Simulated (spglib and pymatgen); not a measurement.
## TlPb$_{2}$Cl$_{5}$: one structure

Space group P2₁/c (No. 14); a = 8.960 Å, b = 7.964 Å, c = 12.587 Å, α = γ = 90.00°, β = 90.13°

```
atom  site  symmetry       x       y       z
----  ----  --------  ------  ------  ------
Tl      4e         1  0.4879  0.4529  0.3320
Pb      4e         1  0.0074  0.9922  0.1757
Pb      4e         1  0.7470  0.4341  0.0057
Cl      4e         1  0.2240  0.1554  0.3130
Cl      4e         1  0.2298  0.6872  0.2210
Cl      4e         1  0.4598  0.3253  0.0835
Cl      4e         1  0.0419  0.3355  0.0987
Cl      4e         1  0.7816  0.0420  0.0017
```

Question: List the spots of the zero-order Laue zone for the beam along [110].

Answer: one of each Friedel pair, out to 0.46 1/Å (kinematic intensities, thin crystal, no double diffraction; above 0.5 % of the strongest):

| hkl | g (1/Å) | d (Å) | I (%) |
|---|---|---|---|
| 1 -1 0 | 0.168 | 5.953 | 3.3 |
| 1 -1 -2 | 0.231 | 4.328 | 5.3 |
| 1 -1 2 | 0.231 | 4.321 | 0.6 |
| 004 | 0.318 | 3.147 | 2.9 |
| 2 -2 0 | 0.336 | 2.976 | 11 |
| 2 -2 -1 | 0.345 | 2.897 | 24 |
| 2 -2 1 | 0.345 | 2.895 | 41 |
| 1 -1 -4 | 0.359 | 2.784 | 6.9 |
| 1 -1 4 | 0.360 | 2.780 | 18 |
| 2 -2 -2 | 0.371 | 2.692 | 73 |
| 2 -2 2 | 0.372 | 2.689 | 100 |
| 2 -2 -3 | 0.412 | 2.429 | 0.6 |
| 1 -1 -5 | 0.431 | 2.320 | 0.8 |
| 1 -1 5 | 0.432 | 2.317 | 1.3 |
| 2 -2 -4 | 0.462 | 2.164 | 19 |
| 2 -2 4 | 0.463 | 2.161 | 11 |

Coordinates from mp-27283 of the Materials Project (computed, not measured). Worked out with spglib and pymatgen to 0.01 Å.
